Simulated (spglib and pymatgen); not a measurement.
Space group P-6m2 (No. 187); a = b = 3.8865 Å, c = 3.9507 Å, α = β = 90.00°, γ = 120.00°

| atom | site | symmetry | x | y | z |
|---|---|---|---|---|---|
| Gd | 1a | -6m2 | 0.0000 | 0.0000 | 0.0000 |
| H | 1c | -6m2 | 0.3333 | 0.6667 | 0.0000 |
| Se | 1f | -6m2 | 0.6667 | 0.3333 | 0.5000 |

Q: List the spots of the zero-order Laue zone for the beam along [1 -1 0].

A: one of each Friedel pair, out to 0.92 1/Å (kinematic intensities, thin crystal, no double diffraction; above 0.5 % of the strongest):

```json
[
 {"hkl": "001", "g (1/Å)": "0.253", "d (Å)": "3.951", "I (%)": "22"},
 {"hkl": "002", "g (1/Å)": "0.506", "d (Å)": "1.975", "I (%)": "100"},
 {"hkl": "110", "g (1/Å)": "0.515", "d (Å)": "1.943", "I (%)": "97"},
 {"hkl": "111", "g (1/Å)": "0.573", "d (Å)": "1.744", "I (%)": "5.8"},
 {"hkl": "1 1 -1", "g (1/Å)": "0.573", "d (Å)": "1.744", "I (%)": "5.8"},
 {"hkl": "112", "g (1/Å)": "0.722", "d (Å)": "1.385", "I (%)": "49"},
 {"hkl": "1 1 -2", "g (1/Å)": "0.722", "d (Å)": "1.385", "I (%)": "49"},
 {"hkl": "003", "g (1/Å)": "0.759", "d (Å)": "1.317", "I (%)": "3.6"},
 {"hkl": "113", "g (1/Å)": "0.917", "d (Å)": "1.090", "I (%)": "2.3"},
 {"hkl": "1 1 -3", "g (1/Å)": "0.917", "d (Å)": "1.090", "I (%)": "2.3"}
]
```

Coordinates from mp-1207092 of the Materials Project (computed, not measured). (spglib and pymatgen; tolerance 0.01 Å.)
